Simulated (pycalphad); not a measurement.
# Effect of Zr content in Al-Zr

CALPHAD calculation (pycalphad, COST 507 light-alloy database (1999)), 1 atm. These are 1990s assessments: newer ones move some temperatures and phases. Amounts are mole fractions of atoms.

| alloy | liquidus (°C) | first solid | solidus (°C) | phases at 502 °C |
|---|---|---|---|---|
| Al-7.3Zr (at.%) | 1422 | AL3ZR | 661 | fcc 0.71, AL3ZR 0.29 |
| Al-14.6Zr (at.%) | 1557 | AL3ZR | 661 | AL3ZR 0.58, fcc 0.42 |
| Al-21.9Zr (at.%) | 1614 | AL3ZR | 661 | AL3ZR 0.88, fcc 0.12 |
| Al-29.2Zr (at.%) | 1624 | AL2ZR | 1615 | AL2ZR 0.50, AL3ZR 0.50 |

Database names, with the compositions (at.%) that they take in these runs: AL3ZR: Al 75 Zr 25; AL2ZR: Al 67 Zr 33.
